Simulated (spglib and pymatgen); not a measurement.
Simulated powder pattern, Cu Kα, λ = 1.54184 Å (kinematic, ideal powder, no thermal factors, no anomalous dispersion; the 14 strongest lines at most, above 1 %, up to 2θ = 90°):

```csv
2θ (°),I/Imax (%)
14.08,48
23.09,16
31.71,100
31.86,50
45.32,19
45.57,74
45.60,18
56.46,20
56.70,19
66.24,12
75.39,17
75.63,17
83.89,13
84.29,12
```

Task: Pick the candidate that matches the pattern.
A) In2Se3, P6₁ (No. 169), a = b = 7.2736 Å, c = 19.5425 Å, α = β = 90.00°, γ = 120.00°
B) Lu4C7, P2₁/c (No. 14), a = 3.5834 Å, b = 13.4577 Å, c = 6.2574 Å, α = γ = 90.00°, β = 105.33°
C) MgSe, F-43m (No. 216), a = b = c = 5.9379 Å, α = β = γ = 90.00°
D) Lu2Se3, Fddd, origin choice 1 (No. 70), a = 8.0049 Å, b = 11.2357 Å, c = 23.8735 Å, α = β = γ = 90.00°

Result: D, Lu2Se3, Fddd, origin choice 1 (No. 70), a = 8.0049 Å, b = 11.2357 Å, c = 23.8735 Å, α = β = γ = 90.00°

Other candidates: In2Se3, DFT-relaxed, Materials Project mp-612740; MgSe, DFT-relaxed, Materials Project mp-13031; Lu4C7, DFT-relaxed, Materials Project mp-15178.

Structure: Materials Project mp-1189125, relaxed with DFT. By spglib and pymatgen, symprec 0.01 Å.
